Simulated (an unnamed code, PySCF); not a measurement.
Process, species as SMILES: CC(C)O → [OH] (HO) + C[CH]C (the C-O bond at the site shown breaks; other sites are not compared here)
Each molecule is optimised on its own at B3LYP-D3(BJ)/def2-TZVP (unnamed code), one conformer each, not searched for the lowest.

Quantity: bond dissociation energy (enthalpy at 298 K, with B3LYP-D3(BJ) rigid-rotor harmonic-oscillator terms from PySCF), in kcal/mol. Correlated levels leave the core frozen unless marked. Open shells are spin-unrestricted. No spin-orbit coupling. Non-relativistic. CBS(X,Y): correlation extrapolated as X^-3; Hartree-Fock from the larger set. [CCSD(T)-MP2]/basis is that difference in the basis named.

From measured enthalpies of formation at 298 K: 96.1 kcal/mol (CC(C)O -65.2, ATcT 1.112; [OH] (HO) 9.4, G2/97 table; C[CH]C 21.5, G2/97 table). It holds spin-orbit effects, and any other conformers, which the calculations lack, and core correlation, which the frozen-core levels lack. This is an older compilation, not checked against later work.

```json
[
 {"level": "HF/cc-pVTZ", "program": "unnamed code", "bond dissociation energy (kcal/mol)": "55.3", "error against measurement": "-40.8"},
 {"level": "RI-HF/aug-cc-pVTZ", "program": "unnamed code", "bond dissociation energy (kcal/mol)": "55.1", "error against measurement": "-41.0"},
 {"level": "revPBE-D4/def2-TZVPD", "program": "unnamed code + dftd4", "bond dissociation energy (kcal/mol)": "89.8", "error against measurement": "-6.3"},
 {"level": "r2SCAN-D4/def2-TZVPD", "program": "unnamed code + dftd4", "bond dissociation energy (kcal/mol)": "87.6", "error against measurement": "-8.5"},
 {"level": "B97M-V/def2-TZVPD", "program": "unnamed code", "bond dissociation energy (kcal/mol)": "90.1", "error against measurement": "-6.0"},
 {"level": "B3LYP/def2-TZVPD", "program": "unnamed code", "bond dissociation energy (kcal/mol)": "87.0", "error against measurement": "-9.1"},
 {"level": "PBE0-D3(BJ)/def2-TZVP", "program": "unnamed code + dftd3", "bond dissociation energy (kcal/mol)": "91.1", "error against measurement": "-5.0"},
 {"level": "PBE0-D3(BJ)/def2-TZVPD", "program": "unnamed code + dftd3", "bond dissociation energy (kcal/mol)": "90.8", "error against measurement": "-5.3"},
 {"level": "PBE0-D4/def2-TZVPD", "program": "unnamed code + dftd4", "bond dissociation energy (kcal/mol)": "90.8", "error against measurement": "-5.3"},
 {"level": "BHLYP-D4/def2-TZVPD", "program": "unnamed code + dftd4", "bond dissociation energy (kcal/mol)": "83.9", "error against measurement": "-12.2"},
 {"level": "B2GP-PLYP-D3(BJ)/def2-TZVPD", "program": "unnamed code + dftd3", "bond dissociation energy (kcal/mol)": "92.5", "error against measurement": "-3.6"},
 {"level": "B2GP-PLYP/def2-TZVPD", "program": "unnamed code", "bond dissociation energy (kcal/mol)": "91.9", "error against measurement": "-4.2"},
 {"level": "PBE-QIDH/def2-TZVPD", "program": "unnamed code", "bond dissociation energy (kcal/mol)": "93.0", "error against measurement": "-3.1"},
 {"level": "SCS-MP2/6-31G*", "program": "unnamed code", "bond dissociation energy (kcal/mol)": "93.9", "error against measurement": "-2.2"},
 {"level": "RI-MP2/CBS(cc-pVTZ,cc-pVQZ)+[CCSD(T)-MP2]/cc-pVTZ", "program": "unnamed code", "bond dissociation energy (kcal/mol)": "96.4", "error against measurement": "0.3"}
]
```
